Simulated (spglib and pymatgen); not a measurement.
Space group Pnma (No. 62); a = 9.037 Å, b = 3.123 Å, c = 10.788 Å, α = β = γ = 90.00°

```
atom  site  symmetry       x       y       z
----  ----  --------  ------  ------  ------
Ca      4c       .m.  0.2346  0.2500  0.3388
Rh      4c       .m.  0.0913  0.2500  0.5981
Rh      4c       .m.  0.0529  0.2500  0.1161
O       4c       .m.  0.0878  0.2500  0.9268
O       4c       .m.  0.4598  0.2500  0.2111
O       4c       .m.  0.1180  0.7500  0.4726
O       4c       .m.  0.1928  0.7500  0.1674
```

Q: List the strongest reflections for Cu Kα radiation (λ = 1.54184 Å).

A: Simulated powder pattern, Cu Kα, λ = 1.54184 Å (kinematic, ideal powder, no thermal factors, no anomalous dispersion; the 30 strongest lines at most, above 1 %, up to 2θ = 90°):

```tsv
2θ (°)	d (Å)	I/Imax (%)	hkl
16.43	5.394	5.8	(002)
19.16	4.632	26	(102)
19.65	4.519	38	(200)
25.72	3.464	7.4	(202)
30.82	2.901	9.9	(301)
33.22	2.697	45	(004)
34.09	2.630	85	(302)
34.64	2.589	100	(112)
34.93	2.569	43	(210)
38.89	2.316	8.4	(204)
39.50	2.281	9.8	(113)
45.07	2.012	5.9	(312)
45.56	1.991	15	(114)
48.97	1.860	35	(214)
49.82	1.830	21	(410)
50.58	1.805	13	(411)
51.48	1.775	6.1	(015)
53.47	1.714	5.5	(502)
54.96	1.671	7.1	(206)
56.40	1.631	9.3	(413)
59.17	1.561	18	(020)
59.91	1.544	8.7	(306)
60.27	1.535	16	(116)
61.19	1.515	20	(414)
61.57	1.506	6.0	(600)
61.74	1.502	11	(512)
63.12	1.473	9.4	(216)
69.57	1.351	9.7	(024)
70.09	1.343	20	(322)
89.21	1.098	5.8	(326)+(517)
```

The structure is the DFT-relaxed one (GGA, GGA+U or r2SCAN) of Materials Project entry mp-17998. Analysis: spglib and pymatgen, 0.01 Å.
